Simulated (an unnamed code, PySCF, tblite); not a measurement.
Potential energy curve for C₂H₆, SMILES CC. The C1–H8 bond (C1 also carries C, H, H; H8 carries nothing else) is varied alone, starting from the PBE0/def2-TZVP optimised geometry.

- RHF/LANL2DZ = restricted Hartree-Fock/LANL2DZ (PySCF 2.14.0)
- UKS-B3LYP/3-21G = unrestricted B3LYP/3-21G (PySCF)
- GFN2-xTB, 300 K electronic temperature (tblite)
- MRCISD+Q = FIC MRCISD+Q on CASSCF(2,2)/cc-pVTZ, frozen core (unnamed code)

Energies relative to the lowest point of each curve near equilibrium, in eV; the last columns give the difference from MRCISD+Q:

| R / Å | RHF/LANL2DZ | UKS-B3LYP/3-21G | GFN2-xTB | MRCISD+Q | RHF/LANL2DZ − MRCISD+Q | UKS-B3LYP/3-21G − MRCISD+Q | GFN2-xTB − MRCISD+Q |
|---|---|---|---|---|---|---|---|
| 0.82 | 2.242 | 2.286 | 2.187 | 2.164 | 0.078 | 0.122 | 0.023 |
| 0.88 | 1.170 | 1.217 | 1.124 | 1.143 | 0.027 | 0.074 | -0.018 |
| 0.93 | 0.600 | 0.643 | 0.572 | 0.596 | 0.003 | 0.047 | -0.024 |
| 0.99 | 0.199 | 0.230 | 0.191 | 0.207 | -0.009 | 0.023 | -0.016 |
| 1.02 | 0.087 | 0.111 | 0.086 | 0.097 | -0.009 | 0.015 | -0.011 |
| 1.06 | 0.012 | 0.023 | 0.013 | 0.017 | -0.005 | 0.005 | -0.004 |
| 1.09 | 0.000 | 0.000 | 0.000 | 0.000 | 0.000 | 0.000 | 0.000 |
| 1.12 | 0.020 | 0.008 | 0.015 | 0.013 | 0.007 | -0.005 | 0.002 |
| 1.14 | 0.049 | 0.028 | 0.038 | 0.035 | 0.013 | -0.007 | 0.003 |
| 1.19 | 0.163 | 0.119 | 0.134 | 0.132 | 0.031 | -0.013 | 0.002 |
| 1.25 | 0.364 | 0.288 | 0.303 | 0.308 | 0.056 | -0.020 | -0.005 |
| 1.35 | 0.795 | 0.662 | 0.664 | 0.691 | 0.105 | -0.029 | -0.027 |
| 1.47 | 1.395 | 1.188 | 1.157 | 1.220 | 0.175 | -0.032 | -0.063 |
| 1.64 | 2.282 | 1.974 | 1.893 | 1.983 | 0.300 | -0.009 | -0.090 |
| 1.80 | 3.092 | 2.691 | 2.555 | 2.640 | 0.452 | 0.050 | -0.085 |
| 1.96 | 3.847 | 3.351 | 3.157 | 3.206 | 0.641 | 0.145 | -0.049 |
| 2.19 | 4.821 | 4.099 | 3.894 | 3.845 | 0.976 | 0.254 | 0.049 |
| 2.40 | 5.595 | 4.493 | 4.431 | 4.256 | 1.339 | 0.238 | 0.176 |
| 2.67 | 6.444 | 4.766 | 4.948 | 4.588 | 1.857 | 0.179 | 0.360 |
| 2.96 | 7.202 | 4.908 | 5.319 | 4.776 | 2.426 | 0.133 | 0.543 |
| 3.27 | 7.867 | 4.979 | 5.559 | 4.869 | 2.998 | 0.110 | 0.690 |
| 3.79 | 8.723 | 5.023 | 5.724 | 4.923 | 3.800 | 0.101 | 0.801 |

RHF/LANL2DZ is furthest from MRCISD+Q at 3.79 (3.800 eV, above); its mean absolute difference over the points is 0.696 eV.

UKS-B3LYP/3-21G is furthest from MRCISD+Q at 2.19 (0.254 eV, above); its mean absolute difference over the points is 0.073 eV.

GFN2-xTB is furthest from MRCISD+Q at 3.79 (0.801 eV, above); its mean absolute difference over the points is 0.138 eV.

The restricted form behind RHF/LANL2DZ keeps the bonding electrons paired and can't separate into open-shell fragments. The unrestricted determinant behind UKS-B3LYP/3-21G is spin-contaminated at 2.19 to 3.79 Å (<S²> up to 1.0, against 0.00 for a pure singlet).
